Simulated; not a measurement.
Pair distribution function (total) of Al (fcc), cell Al108, begun in the crystal structure [in the run: it stayed crystalline; mean temperature 873 K (target 860 K); density 2.54 g/cm³, volume +6 % from the start crystal's; one k-point, which a denser mesh shifts by 0.1 GPa in pressure and 0.05 eV/Å in forces], from MD at 873 K. Level of theory: PBE (plane waves, PAW). Volume per atom 17.65 Å³, mean pressure 0.2 GPa.

```
r (Å) | g(r)
     1.86 |  0.00
     1.90 |  0.00
     1.94 |  0.00
     1.98 |  0.00
     2.02 |  0.00
     2.06 |  0.00
     2.10 |  0.00
     2.14 |  0.00
     2.18 |  0.00
     2.22 |  0.00
     2.26 |  0.00
     2.30 |  0.00
     2.34 |  0.01
     2.38 |  0.04
     2.42 | # 0.09
     2.46 | ## 0.20
     2.50 | ### 0.39
     2.54 | ###### 0.72
     2.58 | ########## 1.20
     2.62 | ############## 1.69
     2.66 | ################## 2.19
     2.70 | ###################### 2.80
     2.74 | ########################## 3.24
     2.78 | ############################ 3.54
     2.82 | ############################## 3.72
     2.86 | ############################## 3.75
     2.90 | ############################# 3.63
     2.94 | ########################### 3.41
     2.98 | ######################### 3.12
     3.02 | ####################### 2.84
     3.06 | #################### 2.46
     3.10 | ################ 2.01
     3.14 | ############## 1.76
     3.18 | ############ 1.47
     3.22 | ########## 1.20
     3.26 | ######## 0.95
     3.30 | ###### 0.75
     3.34 | ##### 0.61
     3.38 | #### 0.46
     3.42 | ### 0.37
     3.46 | ## 0.29
     3.50 | ## 0.24
     3.54 | ## 0.21
     3.58 | # 0.18
     3.62 | # 0.18
     3.66 | ## 0.21
     3.70 | ## 0.23
     3.74 | ## 0.29
     3.78 | ### 0.36
     3.82 | ### 0.41
     3.86 | #### 0.44
     3.90 | #### 0.53
     3.94 | ##### 0.58
     3.98 | ##### 0.65
     4.02 | ###### 0.70
     4.06 | ###### 0.72
     4.10 | ###### 0.76
     4.14 | ###### 0.75
     4.18 | ###### 0.74
     4.22 | ###### 0.72
     4.26 | ##### 0.66
     4.30 | ##### 0.62
     4.34 | ##### 0.57
     4.38 | #### 0.52
     4.42 | #### 0.49
     4.46 | #### 0.48
     4.50 | #### 0.49
     4.54 | #### 0.53
     4.58 | ##### 0.57
     4.62 | ##### 0.64
     4.66 | ###### 0.76
     4.70 | ####### 0.90
     4.74 | ######### 1.09
     4.78 | ########## 1.25
     4.82 | ########### 1.44
     4.86 | ############# 1.62
     4.90 | ############## 1.76
     4.94 | ############### 1.87
     4.98 | ################ 1.95
     5.02 | ################ 1.99
     5.06 | ################ 1.96
     5.10 | ############### 1.90
     5.14 | ############### 1.84
     5.18 | ############## 1.75
     5.22 | ############# 1.62
     5.26 | ############ 1.46
     5.30 | ########### 1.34
     5.34 | ######### 1.18
     5.38 | ######## 1.03
     5.42 | ######## 0.95
```

Question: From these data, give where the first shell ends and the number of neighbours in it.

Answer: first minimum near 3.6 Å (g down to about 0.18); 12.0 neighbours in the shell, from n = 4πρ∫r²g(r)dr.
